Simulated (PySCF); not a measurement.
Gas-phase reaction: 4 ScCl3 + 3 CF4 = 4 ScF3 + 3 CCl4

Computed with PySCF and rigid-rotor harmonic-oscillator thermochemistry at 1 bar. † marks an energy on the PBE0/def2-TZVP geometry and frequencies; other levels use their own. CCSD(T) freezes the core. All species are closed-shell singlets. CCSD(T) isn't extrapolated to the basis-set limit.

ωB97M-V/def2-TZVP† gives ΔH°(298 K) = 239 kJ.

**Question.** What do CCSD(T)/def2-TZVPP†, PBE0/def2-TZVP, PBE/def2-SVP give?

**Answer.** CCSD(T)/def2-TZVPP†: 261 kJ; PBE0/def2-TZVP: 282 kJ; PBE/def2-SVP: 330 kJ. For scale, ΔH°(298 K) is 239 kJ at this level, 227 kJ at ωB97X-V/def2-TZVP†, and runs from 132 to 622 kJ over the 19 levels computed.
